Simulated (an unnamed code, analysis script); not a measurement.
# Free-standing triangular Ti monolayer, spacing 2.74 Å: E(M) from dE/dM

Runs at fixed total moment give both an energy and the field that holds the moment. Check by hand that one is the integral of the other for a free-standing triangular Ti monolayer, spacing 2.74 Å, and predict a withheld energy.

Program: the unnamed code. Level of theory: PBE, PAW set soft_2. Results are calculated unless marked as measured.

**1. Starting point**

The cell holds 1 atom: 1 Ti. Its edges and angles: a = 2.740 Å, b = 2.740 Å, c = 14.000 Å, α = 90.0°, β = 90.0°, γ = 120.0°. An idealised lattice of chosen spacing, in vacuum. Vacuum lies along c.

**2. One of the runs**

input.yaml

```yaml
crystal:
  lattice:
    - [2.74, 0.0, 0.0]
    - [-1.37, 2.37291, 0.0]
    - [0.0, 0.0, 14.0]
  atoms:
    - { symbol: Ti, position: [0.0, 0.0, 0.5], spin: 0.136 }
magnetization:
  spin_polarized: true
  initial_magnetization: 0.136
  spin_locking: { lock_magnetization: hard }
kpoints:
  mp_grid: { grid: [23, 23, 1] }
hamiltonian:
  xc: pbe
scf:
  occupations: { method: fermi_dirac, width: 0.1 }
  max_iter: 120
  convergence: { dr2_threshold: 1.0e-08 }
basis:
  ecutwfc: 420.0
```

Run with:

```sh
$ dft run input.yaml --threads 1 --pin off --max-ram 3072MiB --backend cpu --events-out ev --progress --plain --runs-dir out
```

Numbers of over 12 decimals in the logs are rounded to 6 here.

The log of the run:

```text
Engine: dft, aarch64-unknown-linux-gnu
Pseudopotentials: kind: paw
Pseudopotential: Ti, paw, valence charge 12, recommended cutoff 420 eV (normal), Ti.paw
Functional definition: PBE
  parameter kappa = 0.804
  parameter beta = 0.066725
  exchange = pbe_x(kappa = kappa, mu = beta*pi^2/3)
  correlation = pbe_c(beta = beta)
Crystal: 1 atoms, lattice volume = 91.025 Å³
Basis set: ecut = 420 eV, 1793 PW (Γ)
[...]
E_nonlocal   = 10.489865
  E_hartree    = 2064.725383
  E_xc         = -95.805571
  E_vxc        = -119.672200  (∫ρ·V_xc dr)
  E_paw        = -1048.686781  (= ΣΔE_a)
  E_vpaw       = -172.678822  (= ΣTr[D̂ρ^β])
  E_aug_tail   = 0.000130  (compensation charges beyond the density's cutoff)
  E_ewald      = 743.514370
  E_smearing   = -0.100741  (= −TS)
  E_closure    = -0.000000  (closes the sum)
  Σ components = -2497.808630   (vs F -2497.808630, Δ=0.00e0)
[key lines of the parts left out:]
SCF converged after 12 iterations
Magnetization: 0.1360 μB (6.0680 up, 5.9320 down)
Free energy (F): -2497.808630 eV
Fermi energy:    -0.824495 (↑ -0.826925, ↓ -0.822065) eV
```

It took 7 s on 1 thread of Arm Neoverse V1, shared host; peak memory 0.38 GiB.

**3. The table**

The runs differ in the fixed total moment M alone. Energies count from a run without spin. The field is B = (E_F↑ − E_F↓)/2μB.

| M (μB a cell) | E (meV a cell) | B (T) |
| --- | --- | --- |
| 0.136 | -0.17 | -42 |
| 0.273 | -0.61 | -63 |
| 0.409 | -1.08 | -50 |
| 0.545 | -1.31 | -1 |
| 0.682 | -0.98 | 91 |
| 0.818 | 0.28 | 240 |
| 0.955 | 3.02 | 465 |
| 1.091 | ? | 750 |
| 1.227 | 14.84 | 1040 |
| 1.364 | 24.16 | 1304 |
| 1.5 | 35.40 | 1552 |

Wanted: E at M = 1.091 μB.

**4. The relation**

Moving δN electrons from the down to the up channel costs (E_F↑ − E_F↓) δN and raises M by 2 μB δN, so dE/dM = (E_F↑ − E_F↓)/2μB = B, and one tesla is 0.05788 meV per μB. Between neighbours the trapezoid rule gives ΔE ≈ ½ (B₁ + B₂) ΔM × 0.05788:

| from M | to M | ΔE by the rule (meV) | ΔE of the runs (meV) |
| --- | --- | --- | --- |
| 0.136 | 0.273 | -0.41 | -0.43 |
| 0.273 | 0.409 | -0.45 | -0.47 |
| 0.409 | 0.545 | -0.20 | -0.23 |
| 0.545 | 0.682 | 0.36 | 0.32 |
| 0.682 | 0.818 | 1.30 | 1.26 |
| 0.818 | 0.955 | 2.80 | 2.74 |
| 0.955 | 1.091 | 4.78 | ? |
| 1.091 | 1.227 | 7.05 | ? |
| 1.227 | 1.364 | 9.29 | 9.31 |
| 1.364 | 1.5 | 11.24 | 11.24 |

So E(1.091) ≈ 3.02 + ½ × (465 + 750) × 0.136 × 0.05788 = 7.807 meV.

**5. Where the field vanishes**

B changes sign from negative to positive between 0.545 and 0.682 μB, a minimum of E. Linear interpolation puts B = 0 at M = 0.545 + 1 × 0.137 / 93 = 0.547 μB.

**6. What came out**

```yaml
predicted_energy: 7.81 meV
computed_energy: 7.78 meV
moment_at_b_0_by_hand_and_by_a_free_run: 0.547 and 0.548 μB
```

**Reading.** The rule predicts 7.807 meV, and the run gave 7.782 meV; the trapezoid rule takes B as linear between the points. A free run settled at 0.548 μB, against 0.547 μB by hand. Only parallel starts were used; spin–orbit coupling and spin fluctuations are left out. Energies are free energies at a smearing of 0.1 eV, and with partly filled levels differences shift, at times strongly, as the smearing goes to zero. The cell was taken as built, with atoms unrelaxed.

[Logs and program files are shortened in this print: banners, set-up blocks, solver, clock and traceback lines can be left out without a mark of their own.]

[Logs are printed without paths, hosts, clocks, repeated set-up lines and the standing remarks that a program may print on its own settings, such as how far it seeks lower states.]

[Hosts, paths, dates, database ids (printed as entryN), source tags and the programs' standing remarks are cut or masked in the printed files.]
